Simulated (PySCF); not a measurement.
Gas-phase reaction: 3 Si2O(OH)6 = (H2SiO)3 + 3 H3SiOH + 5 O3

Computed with PySCF (xtb for GFN2) and rigid-rotor harmonic-oscillator thermochemistry at 1 bar. † marks an energy on the PBE0/def2-TZVP geometry and frequencies; other levels use their own. CCSD(T) freezes the core. 6-31G* has spherical d functions here. All species are closed-shell singlets. B3LYP is the form with VWN-RPA correlation. Si2O(OH)6, (H2SiO)3, H3SiOH: computed as isolated molecules; such fragments, hydroxides, amides, oligomers or adducts are transient or little studied in the gas. CCSD(T) isn't extrapolated to the basis-set limit. Strong static correlation: O3. Warning, large T1 diagnostic: O3 (CCSD(T)/def2-SVP†).

```tsv
level	ΔH°(298 K), kJ
B3LYP/6-31G*	5446
BLYP/def2-TZVP†	5344
CCSD(T)/def2-SVP†	[?]
GFN2-xTB	5307
HF/def2-TZVP†	[?]
M06-2X/def2-TZVP†	[?]
```

### Question
What belongs in the gaps?

### Answer

- CCSD(T)/def2-SVP†, ΔH°(298 K), kJ: 5633
- HF/def2-TZVP†, ΔH°(298 K), kJ: 6824
- M06-2X/def2-TZVP†, ΔH°(298 K), kJ: 6440
